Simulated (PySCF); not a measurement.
Gas-phase reaction: 2 (CH3)3SiF ⇌ 2 SiH2F + 3 CH2 + C3H8

Energies from PySCF, thermal terms from the rigid-rotor harmonic-oscillator model, ideal gas at 1 bar. † marks an energy on the PBE0/def2-TZVP geometry and frequencies; other levels use their own. 6-31G* has spherical d functions here. Open shells (unrestricted): SiH2F (multiplicity 2), CH2 (multiplicity 3); the rest are closed-shell singlets. B3LYP is the form with VWN-RPA correlation. SiH2F: computed as isolated molecules; such fragments, hydroxides, amides, oligomers or adducts are transient or little studied in the gas.

```csv
level,"ΔH°(298 K), kJ"
B3LYP/6-31G*,…
HF/6-31G*,1311
M06-2X/def2-TZVP†,1805
r2SCAN/def2-TZVP†,1755
ωB97M-V/def2-TZVP†,…
ωB97X-V/def2-TZVP†,…
```

Q: Complete the blanks.

A: 
- B3LYP/6-31G*, ΔH°(298 K), kJ: 1782
- ωB97M-V/def2-TZVP†, ΔH°(298 K), kJ: 1866
- ωB97X-V/def2-TZVP†, ΔH°(298 K), kJ: 1872
